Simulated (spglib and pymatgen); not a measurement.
**PdSO₄ structure problem**

Space group C2/c (No. 15); a = 7.6704 Å, b = 5.5487 Å, c = 7.8410 Å, α = γ = 90.00°, β = 97.18°

```json
[
 {"atom": "Pd", "site": "4c", "symmetry": "-1", "x": "0.2500", "y": "0.2500", "z": "0.0000"},
 {"atom": "S", "site": "4e", "symmetry": "2", "x": "0.0000", "y": "0.0767", "z": "0.2500"},
 {"atom": "O", "site": "8f", "symmetry": "1", "x": "0.3384", "y": "0.4294", "z": "0.2181"},
 {"atom": "O", "site": "8f", "symmetry": "1", "x": "0.0176", "y": "0.2277", "z": "0.0971"}
]
```

Task: List the spots of the zero-order Laue zone for the beam along [1 -1 0].

Result: one of each Friedel pair, out to 0.58 1/Å (kinematic intensities, thin crystal, no double diffraction; above 0.5 % of the strongest):

```tsv
hkl	g (1/Å)	d (Å)	I (%)
110	0.223	4.484	36
1 1 -1	0.249	4.015	16
111	0.266	3.766	100
1 1 -2	0.328	3.051	28
112	0.353	2.837	11
1 1 -3	0.431	2.320	6.6
220	0.446	2.242	10
2 2 -1	0.455	2.198	8.9
113	0.459	2.176	37
221	0.473	2.113	15
2 2 -2	0.498	2.007	4.1
004	0.514	1.945	44
222	0.531	1.883	16
1 1 -4	0.545	1.834	14
2 2 -3	0.568	1.761	0.7
114	0.575	1.738	1.1
```

The structure is the DFT-relaxed one (GGA, GGA+U or r2SCAN) of Materials Project entry mp-28952. (spglib and pymatgen; tolerance 0.01 Å.)
